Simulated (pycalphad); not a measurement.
Computed with pycalphad from the COST 507 light-alloy database (1999), at 1 atm. The data set is of 1999 and partly superseded. Kinetics are ignored, which matters at the lower temperatures.

Molar enthalpy of Ti-50.3Ta (at.%) in equilibrium (SER reference):

| T (°C) | H (kJ/mol) | phases |
|---|---|---|
| 3227 | 141.34 | LIQUID |
| 3027 | 132.55 | LIQUID |
| 2827 | 123.74 | LIQUID |
| 2627 | 114.96 | LIQUID |
| 2427 | 106.24 | LIQUID |
| 2327 | 101.90 | LIQUID |
| 2227 | 94.09 | LIQUID + BCC_A2 |
| 2027 | 66.94 | BCC_A2 |
| 1927 | 63.23 | BCC_A2 |
| 1827 | 59.60 | BCC_A2 |
| 1627 | 52.63 | BCC_A2 |
| 1427 | 46.05 | BCC_A2 |
| 1227 | 39.79 | BCC_A2 |
| 1027 | 33.78 | BCC_A2 |
| 827 | 27.97 | BCC_A2 |
| 627 | 22.31 | BCC_A2 |
| 427 | 12.68 | BCC_A2 + HCP_A3 |
| 227 | 5.77 | BCC_A2 + HCP_A3 |

Cooling from 2327 °C to 2027 °C, across the freezing range, releases 35.0 kJ/mol, or 305 J/g. The slope is 43 J/(mol K) in the liquid and 37 J/(mol K) just below the solidus, where it includes any heat of precipitation. Liquidus 2257 °C, solidus 2063 °C. Changes were sought between steps of 100 K, so a narrower field can be missed.

BCC_A2 is bcc; HCP_A3 is hcp.
